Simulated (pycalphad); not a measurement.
CALPHAD calculation (pycalphad, COST 507 light-alloy database (1999)), 1 atm. The data set is of 1999 and partly superseded. Kinetics are ignored, which matters at the lower temperatures.

Molar enthalpy of Cu-34.1Al (at.%) in equilibrium (SER reference):

```tsv
T (°C)	H (kJ/mol)	phases
1777	47.37	liquid
1697	44.79	liquid
1617	42.21	liquid
1537	39.64	liquid
1457	37.06	liquid
1377	34.48	liquid
1297	31.90	liquid
1217	29.33	liquid
1137	26.75	liquid
1057	24.17	liquid
1017	22.90	liquid
977	13.48	GAMMA_H + liquid
937	10.13	GAMMA_H + bcc
897	8.42	GAMMA_H
817	4.17	GAMMA_D83
737	1.45	GAMMA_D83
657	-1.28	GAMMA_D83
577	-3.98	GAMMA_D83
497	-6.61	GAMMA_D83
417	-9.18	GAMMA_D83
337	-11.71	GAMMA_D83
257	-14.18	GAMMA_D83
```

Cooling from 1017 °C to 937 °C, across the freezing range, releases 12.8 kJ/mol, or 250 J/g. The slope is 32 J/(mol K) in the liquid and 43 J/(mol K) just below the solidus, where it includes any heat of precipitation. Liquidus 1014 °C, solidus 959 °C. Changes were sought between steps of 40 K, so a narrower field can be missed.

Database names, with the compositions (at.%) that they take in these runs: GAMMA_H: Cu 66 Al 33; GAMMA_D83: Cu 65 Al 34.
